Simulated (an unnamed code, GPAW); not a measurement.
# Reading EPR parameters

A crystal has the composition LiMAs2O7, where M is a 3d element. A calculation (PBE+U, spin-orbit coupling in second variation, the unnamed code) gives:

```
S                            : 5/2
g                            : 2.0088, 2.0099, 2.0103
D, with anisotropic exchange : +0.444 cm⁻¹ (+13.3 GHz)
E                            : +810 MHz
moment in its sphere         : 3.93 μB
```

Q: Name the magnetic ion and its oxidation state.

The crystal is LiFeAs2O7, space group C2. The spin sits on Fe, with 6 O at 1.96 to 2.08 Å round it. With the usual charges of the other elements M must be +3. The high-spin ion of that charge with S = 5/2 in this row is Fe³⁺ high-spin d⁵. Low-spin ions are left aside. The shift from the free-electron value is small, as for a half-filled shell without orbital momentum.

Measured cost of this study's runs, whether or not they are used above (LiFeAs2O7, 11 atoms), on shared hosts:

| program | run | level | k-mesh | cutoff | hardware | runs | wall time |
| --- | --- | --- | --- | --- | --- | --- | --- |
| unnamed code | SCF and magnetic anisotropy | PBE+U, spin-polarised | 3×3×3 | 420 eV | 4 threads of Arm Neoverse V2 | 2 | 54 to 55 s each |
| unnamed code | SCF and magnetic anisotropy | PBE, spin-polarised | 3×3×3 | 420 eV | 4 threads of Arm Neoverse V2 | 1 | 54 s |
| unnamed code | SCF and magnetic anisotropy | LDA, spin-polarised | 3×3×3 | 420 eV | 4 threads of Arm Neoverse V2 | 1 | 25 s |
| unnamed code | SCF and magnetic anisotropy | PBE+U, spin-polarised | 2×2×2 | 420 eV | 4 threads of Arm Neoverse V2 | 1 | 45 s |
| unnamed code | SCF and magnetic anisotropy | PBE+U, spin-polarised | 3×3×3 | 1380 eV | 4 threads of Arm Neoverse V2 | 1 | 77 s |

[Logs are printed without paths, hosts, clocks, repeated set-up lines and the standing remarks that a program may print on its own settings, such as how far it seeks lower states.]

[Hosts, paths, dates, database ids (printed as entryN), source tags and the programs' standing remarks are cut or masked in the printed files.]
